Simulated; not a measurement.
Input (X2C-CCSD(T)/cc-pVTZ-DK):

Input for the program:
```yaml
crystal:
  periodic: [false, false, false]
  atoms:
    - {symbol: C, position_ang: [-0.74683774, -0.53630046, -0.36925849]}
    - {symbol: C, position_ang: [0.72524677, -0.23913095, -0.16123619]}
    - {symbol: F, position_ang: [1.08082480, 0.95417159, -0.65747389]}
    - {symbol: F, position_ang: [1.45009288, -1.18144474, -0.80347790]}
    - {symbol: F, position_ang: [1.07505339, -0.27012860, 1.13233755]}
    - {symbol: Cl, position_ang: [-1.78840833, 0.65674822, 0.44347427]}
    - {symbol: H, position_ang: [-0.96299791, -1.52088423, 0.03624024]}
    - {symbol: H, position_ang: [-0.95825438, -0.51463125, -1.43480674]}
basis:
  gaussian:
    orbitals: cc-pVTZ-DK
magnetization: {spin_polarized: false}
correlation: {method: ccsd_t, electrons: outside_noble_gas}
```

Output:

```
Functional definition: HF
integrals: 0.98 GiB planned
1286 factors; integrals over basis functions are off by at most 9.1e-4 eV
mean field: 1.09 GiB planned
mean field evaluation 1: about -22761.0359 eV, gradient 4.3e1 eV
mean field evaluation 2: about -22761.2661 eV, gradient 4.3e1 eV
mean field evaluation 4: about -22764.7282 eV, gradient 3.7e0 eV
mean field evaluation 8: about -22764.7778 eV, gradient 2.3e-1 eV
mean field evaluation 16: about -22761.0349 eV, gradient 4.3e1 eV
mean field -22764.77801468 eV, -836.5901615188 hartree, gradient 1.4e-6 eV, S^2 0.000000; 0 other end points of the search recorded, 0 dependent functions left out
10 core orbitals not correlated
reference -22764.77801468 eV, -836.5901615188 hartree; 19, 19 occupied and 183, 183 virtual orbitals, 1286 factors
second order -34.42390727 eV of doubles, -0.00000000 eV of singles
coupled cluster: 2.18 GiB planned
cycle   1  -34.27355500 eV  change    1.5e-1 eV  update   1.1e-1
cycle   2  -34.96579793 eV  change   -6.9e-1 eV  update   3.1e-2
cycle   3  -35.11732567 eV  change   -1.5e-1 eV  update   1.5e-2
cycle   4  -35.09767384 eV  change    2.0e-2 eV  update   2.9e-3
cycle   5  -35.09678016 eV  change    8.9e-4 eV  update   1.3e-3
cycle   6  -35.09797302 eV  change   -1.2e-3 eV  update   4.0e-4
cycle   7  -35.09780547 eV  change    1.7e-4 eV  update   1.6e-4
cycle   8  -35.09770125 eV  change    1.0e-4 eV  update   4.5e-5
cycle   9  -35.09771910 eV  change   -1.8e-5 eV  update   1.5e-5
perturbative correction -1.24292074 eV, -0.0456764945 hartree
Total energy: -22801.11865452 eV, -837.9256554001 hartree
Relativity: scalar
```
